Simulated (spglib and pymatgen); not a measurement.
SrNb₆O₁₆: a form to analyse

```cif
data_Nb12O32Sr2
_chemical_formula_sum 'Sr2 Nb12 O32'
_space_group_name_H-M_alt 'Amm2'
_space_group_IT_number 38
_space_group_name_Hall 'A 2 -2'
_cell_length_a 3.91688
_cell_length_b 10.54200
_cell_length_c 15.03064
_cell_angle_alpha 90.000
_cell_angle_beta 90.000
_cell_angle_gamma 90.000
loop_
_space_group_symop_operation_xyz
  'x, y, z'
  '-x, -y, z'
  '-x, y, z'
  'x, -y, z'
  'x, y+1/2, z+1/2'
  '-x, -y+1/2, z+1/2'
  '-x, y+1/2, z+1/2'
  'x, -y+1/2, z+1/2'
loop_
_atom_site_label
_atom_site_type_symbol
_atom_site_symmetry_multiplicity
_atom_site_Wyckoff_symbol
_atom_site_fract_x
_atom_site_fract_y
_atom_site_fract_z
_atom_site_occupancy
Sr1 Sr 2 b 0.50000 0.50000 0.10150 1
Nb1 Nb 4 d 0.00000 0.18730 0.18520 1
Nb2 Nb 4 d 0.00000 0.18100 0.43910 1
Nb3 Nb 2 a 0.00000 0.00000 0.79370 1
Nb4 Nb 2 a 0.00000 0.00000 0.00670 1
O1 O 2 a 0.00000 0.00000 0.48840 1
O2 O 2 a 0.00000 0.00000 0.14270 1
O3 O 4 d 0.00000 0.14950 0.31660 1
O4 O 4 d 0.00000 0.19190 0.04630 1
O5 O 4 d 0.00000 0.37180 0.18500 1
O6 O 2 b 0.50000 0.50000 0.49660 1
O7 O 2 b 0.50000 0.50000 0.27520 1
O8 O 4 e 0.50000 0.17050 0.46260 1
O9 O 4 e 0.50000 0.18430 0.18880 1
O10 O 4 d 0.00000 0.37530 0.38900 1
```

Task: With the formal charges Sr +2, Nb +5, O -2, give the electrostatic site potentials and the Ewald energy per formula unit.

Result: Ewald energy -1196.68 eV per SrNb6O16 (-115462 kJ/mol). Potentials: Sr (2b) -21.33 V, Nb (4d at 0.000, 0.187, 0.185) -52.34 V, Nb (4d at 0.000, 0.181, 0.439) -51.67 V, Nb (2a at 0.000, 0.000, 0.794) -50.16 V, Nb (2a at 0.000, 0.000, 0.007) -49.42 V, O (2a at 0.000, 0.000, 0.488) 24.04 V, O (2a at 0.000, 0.000, 0.143) 27.07 V, O (4d at 0.000, 0.149, 0.317) 24.44 V, O (4d at 0.000, 0.192, 0.046) 26.56 V, O (4d at 0.000, 0.372, 0.185) 24.62 V, O (2b at 0.500, 0.500, 0.497) 25.93 V, O (2b at 0.500, 0.500, 0.275) 25.89 V, O (4e at 0.500, 0.171, 0.463) 24.29 V, O (4e at 0.500, 0.184, 0.189) 23.98 V, O (4d at 0.000, 0.375, 0.389) 27.81 V (zero of potential: the cell average). This is the point-charge term alone, without repulsion, polarisation or covalency.

Coordinates from mp-14482 of the Materials Project (computed, not measured). By spglib and pymatgen, symprec 0.01 Å.
